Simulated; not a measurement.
A user runs the unnamed code on CaCl2 (P4_2/mnm, 6 atoms in the cell) and asks whether the run is sound. The aim is a self-consistent single point with DFT, LDA (PW92), plane waves, default PAW files made with PBE.

Cell that was meant: a = 6.5531 Å, b = 6.5531 Å, c = 4.2203 Å, α = 90.00°, β = 90.00°, γ = 90.00°.

Part of the input:

Input for the unnamed code:
```yaml
    - { symbol: Cl, position: [0.19504000, 0.80496000, 0.50000000] }
    - { symbol: Cl, position: [0.69504000, 0.69504000, 0.00000000] }
basis:
  ecutwfc: 50
kpoints:
  mp_grid:
    grid: [5, 5, 8]
```

Output, abridged:

```
   [... lines left out ...]
PAW frozen core: Cl, regenerated for the run's functional, and the local potential with it
Initial density: superposition of atomic densities (neutral atoms: chi_scale 0, normalization atom), corrected by the library's trained network
Initial wavefunctions: pseudopotential atomic-orbital guess
Eigensolver: davidson
Functional: x = slater, c = lda
SCF iter   1: F=—  HF=-7376.701901 eV  |F-HF|=—  |Δ(HF+E_count)|=         —  Δρ=4.00e-1  dr2=2.62e2  ethr=1.77e-3  ⟨swp⟩=6.7  Hψ=3342  notcnv=0
all-band conjugate gradients solve this SCF's bands
preconditioner: auto → Resta (q_TF=auto, 2.186 Å⁻¹)
   [... lines left out ...]
SCF iter   6: F=—  HF=-7195.005481 eV  |F-HF|=—  |Δ(HF+E_count)|=   1.46e-4  Δρ=7.02e-5  dr2=1.98e-5  ethr=2.07e-6  ⟨swp⟩=2.2  Hψ=1006  notcnv=0  defer=40
SCF iter   7: F=—  HF=-7195.005477 eV  |F-HF|=—  |Δ(HF+E_count)|=   3.43e-6  Δρ=9.36e-6  dr2=2.72e-7  ethr=4.14e-8  ⟨swp⟩=2.4  Hψ=1025  notcnv=0  defer=40
SCF iter   8: F=-7195.005477 eV  HF=-7195.005477 eV  |F-HF|=2.71e-9  |Δ(HF+E_count)|=   2.37e-8  Δρ=1.48e-6  dr2=5.62e-9  ethr=2.08e-10  ⟨swp⟩=12.1  Hψ=3761  notcnv=0
SCF 1 converged in 8 iterations: F = -7195.005477 eV  dr2 = 5.62e-9
Free energy (F): -7195.005477 eV
Internal energy: -7195.005477 eV  (E = F + TS)
E sigma→0 (E₀):  -7195.005477 eV
Fermi energy:    5.228487 eV
--- Forces (eV/Å), atoms counted from 1 ---
  atom   1  Ca     0.00000000     0.00000000     0.00000000
  atom   2  Ca     0.00000000    -0.00000000     0.00000000
  atom   3  Cl     0.20636644     0.20636644     0.00000000
  atom   4  Cl     0.20636644    -0.20636644     0.00000000
  atom   5  Cl    -0.20636644     0.20636644     0.00000000
  atom   6  Cl    -0.20636644    -0.20636644     0.00000000
--- Stress (GPa, compression-positive) ---
      -30.440515       0.000000       0.000000
        0.000000     -30.440515       0.000000
        0.000000       0.000000     -40.429512
  P = ⅓ Tr σ = -33.7702 GPa (-337.702 kbar)
  The stress holds the Pulay correction. Without it, at fixed plane waves, as pw.x and ABINIT print it: P = -470.9594 GPa
```

Task: Is anything amiss in this input, and did it matter?

Result: The run is not sound. The fault is this: a cutoff meant in Ry typed as a bare number, read as eV. A bare number is read in the key's own unit, and eV, Ry (13.6 eV) and Ha (27.2 eV) lie far apart, so the setting ends up far from the one that was meant. To fix it, convert the value to the unit that the key expects. The run converged in 8 iterations without an error; against the sound input the free energy goes up by 90.1 eV/atom, the pressure goes from -4.08 to -33.77 GPa, the largest force goes from 0.069 to 0.292 eV/Å and the gap on the mesh goes from 5.173 to 1.847 eV. At a fixed set of plane waves, without the program's Pulay estimate, the pressure is -470.96 GPa against -4.09 GPa.

The sound input it was made from differs as follows (other fixes are possible):
```diff
-  ecutwfc: 50
+  ecutwfc: 420.0 eV
```

With that input, the run converged in 6 iterations: free energy E − TS (on the zero of these files) -7735.6804 eV; top of the valence band (on the code's own zero) 0.90 eV; gap on the k-point mesh 5.17 eV; pressure -4.08 GPa; largest force (vector length) 0.069 eV/Å (DFT, LDA (PW92), plane waves, default PAW files made with PBE).

On the sound input: the starting cell was generated: these elements placed on a structure prototype, without a prior relaxation; it need not be a known phase or ordering of this composition. Its lattice was rescaled by a random factor within 2.5 % of one. With a pressure of about -4 GPa the cell is away from its equilibrium volume at this level. The unnamed code's pressure includes its estimate of the finite-basis (Pulay) stress. The shifted mesh does not hold Γ, so a gap read on it misses any band edge there.
